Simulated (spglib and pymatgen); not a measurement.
Film: CsLuS2, P6₃/mmc (No. 194), a = b = 3.9892 Å, c = 16.0566 Å, α = β = 90.00°, γ = 120.00°.

Substrate: MgO, Fm-3m (No. 225), a = b = c = 4.1940 Å, α = β = γ = 90.00°; face (110).

### Question
How well do low-index faces of CsLuS2 match MgO (110)? Give a small common cell within about 3 % in length and 1 % in angle.

### Answer
One answer among several that fit: lattice matching after Zur and McGill, cells up to 250 Å², about 3 % in length and 1 % in angle, strain as put on the film; geometry alone, chemistry at the interface ignored.

| film face | film meshes | substrate meshes | area (Å²) | side 1 (Å) | side 2 (Å) | angle (°) | strain 1 (%) | strain 2 (%) |
|---|---|---|---|---|---|---|---|---|
| (001) | 15 | 16 | 199.0 | 11.86 | 17.79 | 70.5 | -0.9 | -2.7 |
| (100) | none | – | – | – | – | – | – | – |
| (110) | none | – | – | – | – | – | – | – |
| (101) | 3 | 16 | 199.0 | 11.86 | 17.79 | 70.5 | -0.9 | +1.8 |

MgO: Structure: Materials Project mp-1265, relaxed with DFT.

Structure: Materials Project mp-1087532, relaxed with DFT. (spglib and pymatgen; tolerance 0.01 Å.)
